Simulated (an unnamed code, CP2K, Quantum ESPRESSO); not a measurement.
Code comparison for CuPt (P1, 2 atoms in the cell)

Self-consistent single point, at a second geometry (lattice scaled by 0.98). First geometry:

```
CuPt
1.0
    1.36230     0.78652     4.24445
   -1.36230     0.78652     4.24445
    0.00000    -1.57304     4.24445
Cu Pt
1 1
Cartesian
  0.00921  -0.00106   0.03090
 -0.00921   0.00106   6.33578
```

Shared settings, as the unnamed code writes them: kpoints.mp_grid.grid = 9 9 9; scf.occupations.method = gaussian; scf.occupations.width = 0.136 eV. Potentials and cutoffs stand in the table.

```
code                                                                                             model  ΔF from the first geometry (meV/atom)  pressure (GPa)  largest force (eV/Å)       cutoff
----------------  ------------------------------------------------------------------------------------  -------------------------------------  --------------  --------------------  -----------
Quantum ESPRESSO                                   LDA (PZ), GBRV 1.5 ultrasoft (LDA) pseudopotentials                                  -13.8            4.04                 0.786        50 Ry
unnamed                                                            LDA (PW92), PAW files made with PBE                                  -14.8            4.49                 0.775       420 eV
CP2K              LDA (Pade form), GPW, DZVP-MOLOPT-SR-GTH basis, GTH-PADE potentials (GTH_POTENTIALS)                                  -98.4          -14.24                 0.631  grid 600 Ry
```

For Quantum ESPRESSO (by 0.7 GPa) the energy change implies a higher mean pressure, against the two pressures, than for the other programs: a sign of finite-basis (Pulay) stress.

On the unnamed code's run: spin-orbit coupling is off. Spin polarisation is off.

The spread over the programs that give each value: ΔF from the first geometry within 84.6 meV/atom; pressure within 18.73 GPa; largest force within 0.155 eV/Å.

CP2K uses small atom-centred bases, whose incompleteness enters pressures, forces and empty levels differently from a plane-wave cutoff. The unnamed code's pressure is given at a fixed set of plane waves, as the other plane-wave codes print theirs; with its correction for the finite basis it is 4.58 GPa. The same LDA comes in different parametrisations, which differ slightly. In the pressure, CP2K (by 18.50) lies more than 1 GPa from the median of the plane-wave programs. In the force vectors, CP2K (by 0.149) lies more than 0.08 eV/Å from the median of the plane-wave programs.

The starting cell comes from a database of computed structures (which also holds hypothetical and non-ambient phases and stackings), without a prior relaxation at this level. Its atoms were displaced at random from the sites of space group no. 166. For this run, on top of that: lattice scaled by 0.98.

Left out of this page: Elk (not drawn, or without a comparable value).

Keys are those of the unnamed code.
